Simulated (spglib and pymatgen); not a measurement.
Total pair distribution g(r) of the ideal crystal, all pairs weighted alike, broadened by a Gaussian of σ = 0.08 Å:

```
r (Å)  g(r)
-----  ----
1.7    0.00
1.8    0.02
1.9    0.44
2.0    2.31
2.1    2.59
2.2    0.74
2.3    0.67
2.4    0.62
2.5    0.14
2.6    0.35
2.7    1.73
2.8    2.76
2.9    2.36
3.0    1.63
3.1    0.48
3.2    0.21
3.3    0.55
3.4    0.35
3.5    0.05
3.6    0.02
3.7    0.43
3.8    2.07
3.9    2.72
4.0    1.38
4.1    0.64
4.2    0.60
4.3    1.17
4.4    1.45
4.5    0.98
4.6    1.21
4.7    2.36
4.8    1.30
4.9    0.22
5.0    0.38
5.1    0.44
5.2    0.11
5.3    0.15
5.4    0.89
5.5    2.15
5.6    1.80
5.7    0.76
5.8    1.21
5.9    1.07
6.0    0.54
```

Task: Which structure gives this pair distribution?
A) Ni2Hg2OF6, Fd-3m, origin choice 1 (No. 227), a = b = c = 10.5157 Å, α = β = γ = 90.00°
B) Ni2Hg2SF6, Fd-3m, origin choice 1 (No. 227), a = b = c = 10.8707 Å, α = β = γ = 90.00°
C) Mn2Hg2SF6, Fd-3m, origin choice 1 (No. 227), a = b = c = 11.1741 Å, α = β = γ = 90.00°

Result: B, Ni2Hg2SF6, Fd-3m, origin choice 1 (No. 227), a = b = c = 10.8707 Å, α = β = γ = 90.00°

Other candidates: Mn2Hg2SF6, DFT-relaxed, Materials Project mp-17745; Ni2Hg2OF6, DFT-relaxed, Materials Project mp-504704.

Structure: Materials Project mp-18626, relaxed with DFT. Worked out with spglib and pymatgen to 0.01 Å.
